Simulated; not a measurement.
# PbI2: one structure

Space group P4₂/mnm (No. 136); a = b = 7.6395 Å, c = 4.8338 Å, α = β = γ = 90.00°

```tsv
atom	site	symmetry	x	y	z
Pb	2a	m.mm	0.0000	0.0000	0.0000
I	4f	m.2m	0.3007	0.3007	0.0000
```

Q: Which lines does a powder of this crystal give with Ag Kα radiation (λ = 0.560885 Å)?

A: Simulated powder pattern, Ag Kα, λ = 0.560885 Å (kinematic, ideal powder, no thermal factors, no anomalous dispersion; the 30 strongest lines at most, above 1 %, up to 2θ = 30°):

| 2θ (°) | d (Å) | I/Imax (%) | hkl |
|---|---|---|---|
| 5.95 | 5.402 | 84 | (110) |
| 7.87 | 4.085 | 26 | (101) |
| 8.93 | 3.602 | 68 | (111) |
| 9.42 | 3.416 | 23 | (210) |
| 11.54 | 2.790 | 100 | (211) |
| 11.92 | 2.701 | 43 | (220) |
| 13.33 | 2.417 | 35 | (002)+(310) |
| 14.30 | 2.253 | 68 | (301) |
| 14.61 | 2.206 | 20 | (112) |
| 14.91 | 2.161 | 13 | (311) |
| 16.34 | 1.973 | 11 | (212) |
| 16.89 | 1.910 | 10 | (400) |
| 17.41 | 1.853 | 12 | (410) |
| 17.92 | 1.801 | 45 | (222)+(330) |
| 18.66 | 1.730 | 13 | (411) |
| 18.90 | 1.708 | 12 | (312)+(420) |
| 20.05 | 1.611 | 6.3 | (421) |
| 20.93 | 1.544 | 7.0 | (113) |
| 21.57 | 1.498 | 21 | (510)+(402) |
| 21.99 | 1.470 | 12 | (412) |
| 22.19 | 1.457 | 17 | (213) |
| 22.20 | 1.457 | 17 | (431)+(501) |
| 22.40 | 1.444 | 16 | (332) |
| 23.77 | 1.362 | 16 | (303) |
| 23.78 | 1.361 | 32 | (521) |
| 25.45 | 1.273 | 16 | (512)+(600) |
| 26.67 | 1.216 | 4.8 | (413) |
| 29.15 | 1.114 | 4.9 | (612) |
| 29.31 | 1.109 | 15 | (631)+(433) |
| 29.46 | 1.103 | 6.7 | (224) |

The structure was relaxed: HSE06, not spin-polarised, no dispersion term. The cell is a decorated prototype, which may or may not be a known phase. Worked out with spglib and pymatgen to 0.01 Å.
